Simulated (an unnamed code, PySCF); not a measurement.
The pair A = AsH3 (SMILES [AsH3]) (first 4 atoms), B = CH3I (SMILES CI); geometry from B3LYP-D3(BJ)/def2-TZVP.
(charge 0, multiplicity 1):
| atom | x (Å) | y (Å) | z (Å) |
|---|---|---|---|
| As | -0.0125 | -0.1461 | 0.3955 |
| H | -0.2842 | -0.2280 | -1.1048 |
| H | -1.4830 | 0.0747 | 0.7195 |
| H | -0.1310 | -1.6535 | 0.5688 |
| C | 1.7875 | 0.9581 | 3.7924 |
| I | 0.1682 | -0.3557 | 4.3419 |
| H | 1.7680 | 1.0469 | 2.7120 |
| H | 1.6082 | 1.9106 | 4.2775 |
| H | 2.7060 | 0.5007 | 4.1416 |

Frozen-core correlation. Filled d and f shells under p-block atoms count as core. CBS: X⁻³ extrapolation of the correlation energy, Hartree–Fock from the larger set.

Codes used: the unnamed code with Gaussian orbitals; PySCF for the dispersion terms.  In def2 rows elements past Kr take small-core potentials, without spin–orbit coupling.

The monomers are drawn apart, rigid, along the line of their centres of mass. Counterpoise-corrected interaction energies (kcal/mol):

```tsv
level	R = 5.501 Å	R = 7.083 Å
PBE/def2-TZVPPD	-0.3602	-0.0782
PBE-D3(BJ)/def2-TZVPPD	-0.6974	-0.1535
wB97M-V/def2-TZVPPD	-0.5545	-0.1353
CCSD(T)/CBS(def2-SVPD, def2-TZVPPD)	-0.5567	-0.1404
```

Question: R is the distance of the centres of mass. Find the local exponent m of E ∝ R⁻ᵐ between the two points.

Answer: 
m = ln(E₁/E₂)/ln(R₂/R₁): PBE/def2-TZVPPD 6.0; PBE-D3(BJ)/def2-TZVPPD 6.0; wB97M-V/def2-TZVPPD 5.6; CCSD(T)/CBS(def2-SVPD, def2-TZVPPD) 5.4. For scale, two fixed dipoles give m = 3, dipole and quadrupole 4, quadrupoles 5, and dispersion or dipole-induced dipole 6 at long range; at these distances several terms mix, and what is left of overlap and damping shifts m, so it need not match one of them.
